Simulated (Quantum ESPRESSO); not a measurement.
A self-consistent single point of ZrO₂ (P2_1/c, 12 atoms in the cell) with Quantum ESPRESSO.

Level of theory: PBE, GBRV 1.5 ultrasoft (PBE) pseudopotentials (plane waves; Quantum ESPRESSO).

```yaml
crystal:
  lattice:
    - [5.10863, 0.00000, 0.00000]
    - [0.00000, 5.18210, 0.00000]
    - [-0.86618, 0.00000, 5.21131]
  atoms:
    - { symbol: Zr, position: [0.72369, 0.95785, 0.79040] }
    - { symbol: Zr, position: [0.27631, 0.04215, 0.20960] }
    - { symbol: Zr, position: [0.27631, 0.45785, 0.70960] }
    - { symbol: Zr, position: [0.72369, 0.54215, 0.29040] }
    - { symbol: O, position: [0.06921, 0.16629, 0.84383] }
    - { symbol: O, position: [0.93079, 0.83371, 0.15617] }
    - { symbol: O, position: [0.93079, 0.66629, 0.65617] }
    - { symbol: O, position: [0.06921, 0.33371, 0.34383] }
    - { symbol: O, position: [0.55070, 0.25742, 0.02140] }
    - { symbol: O, position: [0.44930, 0.74258, 0.97860] }
    - { symbol: O, position: [0.44930, 0.75742, 0.47860] }
    - { symbol: O, position: [0.55070, 0.24258, 0.52140] }
```

Reference input (self-consistent single point, DFT, PBE, plane waves, GBRV 1.5 ultrasoft (PBE) pseudopotentials): ecutwfc = 40 Ry; ecutrho = 320 Ry; occupations = smearing; smearing = fd; degauss = 0.0036749 Ry; potentials = {Zr: zr_pbe_v1.uspp.F.UPF, O: o_pbe_v1.2.uspp.F.UPF}; K_POINTS = automatic 3 3 3 0 0 0; conv_thr = 1e-10 Ry; mixing_beta = 0.4. This run's input differs from it in these lines:

```diff
@@ -44,3 +44,3 @@
 K_POINTS automatic
-3 3 3  0 0 0
+3 3 3  1 1 1
```

The program printed (abridged):

```
     Self-consistent Calculation

     iteration #  1     ecut=    40.00 Ry     beta= 0.40

---- Real-time Memory Report at c_bands before calling an iterative solver
           333 MiB given to the printing process from OS
           101 MiB allocation reported by mallinfo(arena+hblkhd)
------------------

     negative rho (up, down):  2.494E-01 0.000E+00

     total energy              =    -655.62224421 Ry
     estimated scf accuracy    <       4.46873413 Ry

     iteration #  2     ecut=    40.00 Ry     beta= 0.40

---- Real-time Memory Report at c_bands before calling an iterative solver
   [... lines left out ...]
           408 MiB given to the printing process from OS
           142 MiB allocation reported by mallinfo(arena+hblkhd)
------------------

     negative rho (up, down):  2.609E-01 0.000E+00

     total energy              =    -656.85853788 Ry
     estimated scf accuracy    <          1.0E-10 Ry

     iteration # 14     ecut=    40.00 Ry     beta= 0.40

---- Real-time Memory Report at c_bands before calling an iterative solver
           408 MiB given to the printing process from OS
           142 MiB allocation reported by mallinfo(arena+hblkhd)
------------------

     negative rho (up, down):  2.609E-01 0.000E+00
     End of self-consistent calculation

     the Fermi energy is    12.7195 ev

!    total energy              =    -656.85853788 Ry
     estimated scf accuracy    <          2.3E-11 Ry
     smearing contrib. (-TS)   =       0.00000000 Ry
     internal energy E=F+TS    =    -656.85853788 Ry

     convergence has been achieved in  14 iterations

     negative rho (up, down):  2.609E-01 0.000E+00

     Forces acting on atoms (cartesian axes, Ry/au):

     atom    1 type  1   force =    -0.00705762    0.00123605   -0.00375084
     atom    2 type  1   force =     0.00705762   -0.00123605    0.00375084
     atom    3 type  1   force =     0.00705762    0.00123605    0.00375084
     atom    4 type  1   force =    -0.00705762   -0.00123605   -0.00375084
     atom    5 type  2   force =    -0.00151908    0.00006244   -0.00391454
   [... lines left out ...]
     Total force =     0.021071     Total SCF correction =     0.000002
   [... lines left out ...]

     negative rho (up, down):  2.609E-01 0.000E+00
          total   stress  (Ry/bohr**3)                   (kbar)     P=      101.34
   0.00070157   0.00000000   0.00003207          103.20        0.00        4.72
   0.00000000   0.00070168   0.00000000            0.00      103.22        0.00
   0.00003207   0.00000000   0.00066348            4.72        0.00       97.60

   JOB DONE.
```

The run converged in 14 iterations. Against the reference run the free energy stays essentially unchanged (within 1 meV/atom), the pressure moves little (10.14 to 10.13 GPa), the largest force moves little (0.209 to 0.208 eV/Å) and the gap on the mesh goes from 3.875 to 4.054 eV.

The starting cell comes from a database of computed structures (which also holds hypothetical and non-ambient phases and stackings), without a prior relaxation at this level. Its lattice was rescaled by a random factor within 2.5 % of one. Another mesh or the band path of this cell gives a smaller gap, so this value is not converged in the mesh.

Cost on one core of a shared machine: roughly 40 s.
